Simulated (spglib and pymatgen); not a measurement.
LuSnIr: hexagonal, a = 7.4737 Å, b = 7.4737 Å, c = 3.7497 Å, α = 90.00°, β = 90.00°, γ = 120.00°.

Give the spacings of the planes (2 -1 0) and (1 1 -2) and the angle between them.

d(2 -1 0) = 3.737 Å, d(1 1 -2) = 1.676 Å, angle between normals 77.0°; both lie in the zone [243].

Give the spacings of the planes (3 -2 0) and (2 -1 2) and the angle between them.

d(3 -2 0) = 2.446 Å, d(2 -1 2) = 1.676 Å, angle between normals 63.9°; both lie in the zone [-4 -6 1].

Compute d for (3 3 -1) and (021) and their interplanar angle.

d(3 3 -1) = 1.182 Å, d(021) = 2.450 Å, angle between normals 65.4°; both lie in the zone [5 -3 6].

Coordinates from mp-1079958 of the Materials Project (computed, not measured). By spglib and pymatgen, symprec 0.01 Å.
